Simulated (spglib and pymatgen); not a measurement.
Given:

```cif
data_CeZn
_chemical_formula_sum 'Ce1 Zn1'
_space_group_name_H-M_alt 'P 1'
_space_group_IT_number 1
_cell_length_a 3.62689
_cell_length_b 3.62689
_cell_length_c 3.62689
_cell_angle_alpha 90.000
_cell_angle_beta 90.000
_cell_angle_gamma 90.000
loop_
_space_group_symop_operation_xyz
  'x, y, z'
loop_
_atom_site_label
_atom_site_type_symbol
_atom_site_fract_x
_atom_site_fract_y
_atom_site_fract_z
_atom_site_occupancy
Ce1 Ce 0.00000 0.00000 0.00000 1
Zn1 Zn 0.50000 0.50000 0.50000 1
```

**Question.** Determine the space group and list the independent atoms.

**Answer.** Cubic, point group m-3m, Pearson symbol cP2, CsCl type structure; the primitive cell holds 2 atoms. Sites, in one of the equivalent choices of origin:

Space group Pm-3m (No. 221); a = 3.6269 Å, b = 3.6269 Å, c = 3.6269 Å, α = 90.00°, β = 90.00°, γ = 90.00°

| atom | site | symmetry | x | y | z |
|---|---|---|---|---|---|
| Ce | 1a | m-3m | 0.0000 | 0.0000 | 0.0000 |
| Zn | 1b | m-3m | 0.5000 | 0.5000 | 0.5000 |

The structure is the DFT-relaxed one (GGA, GGA+U or r2SCAN) of Materials Project entry mp-986. Worked out with spglib and pymatgen to 0.01 Å.
